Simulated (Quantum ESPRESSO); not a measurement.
SrCaI4, space group Cmmm (No. 65):

```xyz
6
Lattice="5.3983 -5.4002 0.0000 5.3983 5.4002 0.0000 0.0000 0.0000 4.7877" Properties=species:S:1:pos:R:3 pbc="T T T"
Sr     0.0000     0.0000     0.0000
Ca     5.3983     0.0000     2.3939
I      2.2381     0.0000     2.3939
I      8.5584     0.0000     2.3939
I      5.3983    -2.0763     0.0000
I      5.3983     2.0763     0.0000
```
The geometry is a computed Materials Project entry, not a measured one. It is SrCaI4 in Cmmm; whether this form has been observed was not checked. Stability against distortions was not tested.

```
site  Wyckoff letter  site symmetry
----  --------------  -------------
Sr                 a            mmm
Ca                 c            mmm
I1                 h            2mm
I2                 i            m2m
```

Cores are frozen. Sr, Ca, I had no test against all-electron runs. Spin–orbit coupling is left out, a limit on I. Where η passes 0.9 the sign of Vzz means little.

### Question
Where does symmetry force the field gradient to vanish or to be axial, and what does PBE PAW (JTH datasets; density from pw.x of a modified build of Quantum ESPRESSO, gradients reconstructed from it by a script) give?

### Answer
```json
[
 {"site": "Sr", "by symmetry": "η is free", "Vzz (a.u.)": "0.117", "η_Q": "0.00"},
 {"site": "Ca", "by symmetry": "η is free", "Vzz (a.u.)": "-0.059", "η_Q": "0.18"},
 {"site": "I1", "by symmetry": "η is free", "Vzz (a.u.)": "-1.826", "η_Q": "0.90"},
 {"site": "I2", "by symmetry": "η is free", "Vzz (a.u.)": "-2.051", "η_Q": "0.28"}
]
```
